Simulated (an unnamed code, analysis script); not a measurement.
## Energy of spin spirals in CrCuO2

Does a spiral lie below the collinear start of CrCuO2, and how stiff are the moments?

Calculated with the unnamed code; LDA, PAW set soft_2 (files made for PBE).

Most raw output is cut from this account.

**1. The structure**

Symmetry: R-3m, No. 166, trigonal system. Conventional cell: a = 2.973 Å, b = 2.973 Å, c = 17.100 Å, α = 90.00°, β = 90.00°, γ = 120.00°. Nearest to Cr lie 6 O at 1.99 Å. Nearest to Cu lie 2 O at 1.85 Å. Nearest to O lie 1 Cu at 1.85 Å and 3 Cr at 1.99 Å. Farther neighbours and most contacts between anions are not listed.

The cell of this run holds 4 atoms, 2 of them with a starting moment; values «a cell» refer to the cell of the run in question.

**2. The collinear state**

The work starts on two spin channels, which tell the size of the moments.

File input.yaml:

```yaml
crystal:
  lattice:
    - [1.4867, 0.8583466452, 5.7]
    - [-1.4867, 0.8583466452, 5.7]
    - [0.0, -1.7166932904, 5.7]
  atoms:
    - { symbol: Cr, position: [0.5, 0.5, 0.5], spin: 3.0 }
    - { symbol: Cu, position: [0.0, 0.0, 0.0], spin: 1.0 }
    - { symbol: O, position: [0.10792, 0.10792, 0.10792] }
    - { symbol: O, position: [0.89208, 0.89208, 0.89208] }
magnetization:
  spin_polarized: true
kpoints:
  mp_grid: { grid: [6, 6, 6] }
hamiltonian:
  xc: lda
scf:
  occupations: { method: fermi_dirac, width: 0.02 }
  max_iter: 120
  convergence: { dr2_threshold: 1.0e-08 }
```

On the command line:

```
dft run input.yaml --threads 2 --pin off --max-ram 5120MiB --backend cpu --events-out ev --progress --plain --runs-dir out
```

Wall time 2.8 s (2 threads of Arm Neoverse V2, shared host); peak memory 0.36 GiB; 5.2 s of CPU time.

Spin moment in the atom's sphere by atom:

```tsv
atom	spin moment in the atom's sphere (μB)
Cr1	2.39
Cu2	0.01
O3	0.01
O4	0.01
```

Tables count atoms from 1; parts of the log count from 0.

The run ends ferromagnetic, with a net moment of 3 μB a cell. With one Cr atom carrying the moment, parallel order of its images is forced by the cell, not found.

Each spiral starts from these moments, tilted 30° from the rotation axis z (a cone), with their directions locked in the turning frame; energies are taken at the locked directions, corrected for the field of the lock. Spin–orbit coupling is switched off, so the energy does not depend on how the axis lies in the crystal. The folder named start holds the saved collinear state, from which each run begins.

The runs on spinors take the mesh 8×8×8.

**3. q = (0, 0, 0)**

The reference is the same input at q = 0, so that basis and exchange-correlation form match those at other q. Every q is chosen so that q/2 is a mesh vector: every spiral then samples the k-points of q = 0, and much mesh noise cancels.

File input.yaml:

```yaml
crystal:
  lattice:
    - [1.4867, 0.8583466452, 5.7]
    - [-1.4867, 0.8583466452, 5.7]
    - [0.0, -1.7166932904, 5.7]
  atoms:
    - { symbol: Cr, position: [0.5, 0.5, 0.5], spin: 2.39, spin_axis: [0.5, 0.0, 0.866025] }
    - { symbol: Cu, position: [0.0, 0.0, 0.0] }
    - { symbol: O, position: [0.10792, 0.10792, 0.10792] }
    - { symbol: O, position: [0.89208, 0.89208, 0.89208] }
kpoints:
  mp_grid: { grid: [8, 8, 8] }
hamiltonian:
  xc: lda
scf:
  occupations: { method: fermi_dirac, width: 0.02 }
  max_iter: 120
  convergence: { dr2_threshold: 1.0e-08 }
basis:
  ecutwfc: 420.0
magnetization:
  noncollinear: true
  spin_spiral: { q: [0.0, 0.0, 0.0] }
  spin_locking: { lock_directions: true }
checkpoint:
  read: start
```

On the command line:

```
dft run input.yaml --threads 1 --pin off --max-ram 2560MiB --backend cpu --events-out ev --progress --plain --runs-dir out
```

It took 4 min on 1 thread; peak memory 1.8 GiB.

The largest moment is 2.39 μB, against 2.39 μB in the collinear run.

**4. q = (0.5, -0.25, 0.25)**

Only q changes. The cell stays that of the crystal, since the generalised Bloch theorem carries the rotation from cell to cell.

Edit input.yaml of step 3 so:

```diff
@@ -22,3 +22,3 @@
   noncollinear: true
-  spin_spiral: { q: [0.0, 0.0, 0.0] }
+  spin_spiral: { q: [0.5, -0.25, 0.25] }
   spin_locking: { lock_directions: true }
```

Wall time 8.1 min (1 thread); peak memory 1.9 GiB.

The energy of the cell lies 10.9 meV below that at q = 0, and the largest moment is 2.36 μB against 2.39 μB.

**5. q = (0.5, 0, 0)**

Edit input.yaml of step 4 so:

```diff
@@ -22,3 +22,3 @@
   noncollinear: true
-  spin_spiral: { q: [0.5, -0.25, 0.25] }
+  spin_spiral: { q: [0.5, 0.0, 0.0] }
   spin_locking: { lock_directions: true }
```

The job ended after 7.7 min (1 thread; peak memory 1.9 GiB).

The energy of the cell lies 10.2 meV below that at q = 0, and the largest moment is 2.36 μB against 2.39 μB.

**6. q = (0.5, 0.5, 0.5)**

Edit input.yaml of step 5 so:

```diff
@@ -22,3 +22,3 @@
   noncollinear: true
-  spin_spiral: { q: [0.5, 0.0, 0.0] }
+  spin_spiral: { q: [0.5, 0.5, 0.5] }
   spin_locking: { lock_directions: true }
```

It took 6.3 min on 1 thread; peak memory 1.8 GiB.

The energy of the cell lies 1.39 meV below that at q = 0, and the largest moment is 2.38 μB against 2.39 μB.

**7. q = (0.75, 0.25, 0.5)**

Edit input.yaml of step 6 so:

```diff
@@ -22,3 +22,3 @@
   noncollinear: true
-  spin_spiral: { q: [0.5, 0.5, 0.5] }
+  spin_spiral: { q: [0.75, 0.25, 0.5] }
   spin_locking: { lock_directions: true }
```

Elapsed: 7.4 min, on 1 thread; peak memory 1.9 GiB.

The energy of the cell lies 10.9 meV below that at q = 0, and the largest moment is 2.36 μB against 2.39 μB.

**8. Side runs that gave no result**

| changed | outcome |
| --- | --- |
| crystal | cut off at the time limit |
| scf.occupations.method; scf.occupations.width; hamiltonian.hubbard; basis.ecutwfc | cut off at the time limit |
| scf.max_iter | not converged |

**9. E(q)**

```tsv
q (reciprocal lattice)	path length (1/Å)	E(q) − E(0) (meV a magnetic atom)	|m| Cr no. 1 (μB)
(0, 0, 0)	0.000	0.00	2.39
(0.5, 0.5, 0.5)	0.551	-1.39	2.38
(0.75, 0.25, 0.5)	1.608	-10.94	2.36
(0.5, -0.25, 0.25)	2.320	-10.93	2.36
(0.5, 0, 0)	3.376	-10.18	2.36
```

**10. Outcome**

- lowest point of the path: q = (0.75, 0.25, 0.5), -10.9 meV a magnetic atom from q = 0
- highest point: 0 meV a magnetic atom

**Reading.** The state at q = (0.75, 0.25, 0.5) lies 10.9 meV a magnetic atom below the ferromagnetic start, so that start is not the lowest state. The moments change by at most 2 % from their size at q = 0, so they are well localised. These are energies of cones, which for rigid moments are sin²θ = 0.25 times those of flat spirals. No spin model is given, since the shells that these points fix do not link the atoms in all directions. The 5 spiral runs took 34 min of wall time, added up. Without a U, semilocal functionals delocalise the d or f electrons of such compounds, which shrinks moments, overestimates superexchange, narrows or closes the gap and can change the order.

[Logs and program files are shortened in this print: banners, set-up blocks, solver, clock and traceback lines can be left out without a mark of their own.]

[Logs are printed without paths, hosts, clocks, repeated set-up lines and the standing remarks that a program may print on its own settings, such as how far it seeks lower states.]

[Hosts, paths, dates, database ids (printed as entryN), source tags and the programs' standing remarks are cut or masked in the printed files.]
